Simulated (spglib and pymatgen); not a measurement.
Gd(PdO$_{2}$)$_{2}$ in I4₁/a

Space group I4₁/a, origin choice 1 (No. 88); a = 5.7910 Å, b = 5.7910 Å, c = 10.0976 Å, α = 90.00°, β = 90.00°, γ = 90.00°

```
atom  site  symmetry       x       y       z
----  ----  --------  ------  ------  ------
Gd      4b      -4..  0.0000  0.0000  0.5000
Pd      8c        -1  0.0000  0.2500  0.1250
O      16f         1  0.3057  0.1532  0.0515
```

Question: State what symmetry allows for the dielectric, piezoelectric and elastic tensors.

Answer: 
| Quantity | Result |
|---|---|
| Point group | 4/m |
| Centre of inversion | yes |
| Chiral (Sohncke) group | no |
| Spontaneous polarisation | forbidden |
| Dielectric tensor | 2 independent; non-zero ε11, ε22, ε33 |
| Piezoelectric tensor | all zero |
| Elastic tensor | 7 independent; non-zero C11, C12, C13, C16, C22, C23, C26, C33, C44, C55, C66 |

(Cartesian frame: a along x, b in the xy plane; Voigt indices.)

The structure is the DFT-relaxed one (GGA, GGA+U or r2SCAN) of Materials Project entry mp-20102. (spglib and pymatgen; tolerance 0.01 Å.)
